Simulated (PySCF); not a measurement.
Gas-phase reaction: Ti(OH)4 + 3 O + 3 HCl = TiCl3OH + 3 H2O2

Method: PySCF energies plus ideal-gas RRHO corrections (1 bar). S°(298 K) at PBE0/def2-TZVP differs from the NASA 1993 table for H2O2 (-8 J/mol/K); whether the harmonic model or the table's entry is off was not settled. † marks an energy on the PBE0/def2-TZVP geometry and frequencies; other levels use their own. MP2 and CCSD(T) freeze the core. 6-31G* has spherical d functions here. Open shells (unrestricted): O (multiplicity 3, electronic degeneracy 9); the rest are closed-shell singlets. Spin-orbit splitting is ignored; it lowers the true energy and changes the entropy of O. B3LYP is the form with VWN-RPA correlation. No R ln 2 is added for the mirror-image form of H2O2. Ti(OH)4, TiCl3OH: computed as isolated molecules; such fragments, hydroxides, amides, oligomers or adducts are transient or little studied in the gas. MP2 isn't extrapolated to the basis-set limit; its ΔH°(298 K) is -412.0 kJ in def2-SVP and -509.7 kJ in def2-TZVPP. CCSD(T) isn't extrapolated to the basis-set limit. The harmonic model lacks anharmonicity and excited electronic states, which grow with temperature; levels with a mode under 35 cm⁻¹ are left out. Internal rotation in H2O2 is treated as a harmonic vibration of one conformer, which makes the entropy rough. Soft modes under 120 cm⁻¹ make the harmonic entropy rough for TiCl3OH. Warning, large T1 diagnostic: Ti(OH)4, TiCl3OH (CCSD(T)/def2-SVP†).

| level | ΔE electronic, kJ | ΔH°(298 K), kJ | ΔS°(298 K), J/K | ΔG°(1200 K), kJ |
|---|---|---|---|---|
| B3LYP/6-31G* | -523 | -474 | -341 | -36 |
| BLYP/def2-TZVP† | -609 | -557 | -346 | -111 |
| CCSD(T)/def2-SVP† | -411 | -359 | -346 | 87 |
| MP2/def2-SVP† | -464 | -412 | -346 | 34 |
| MP2/def2-TZVPP† | -562 | -510 | -346 | -64 |
| PBE/def2-TZVP† | -687 | -634 | -346 | -188 |
| PBE0/def2-QZVP† | -553 | -501 | -346 | -55 |
| PBE0/def2-SVP† | -553 | -501 | -346 | -55 |
| PBE0/def2-TZVP | -549 | -496 | -346 | -50 |
ΔH° is lowest at PBE/def2-TZVP† and highest at CCSD(T)/def2-SVP†. No reference value is set beside these.
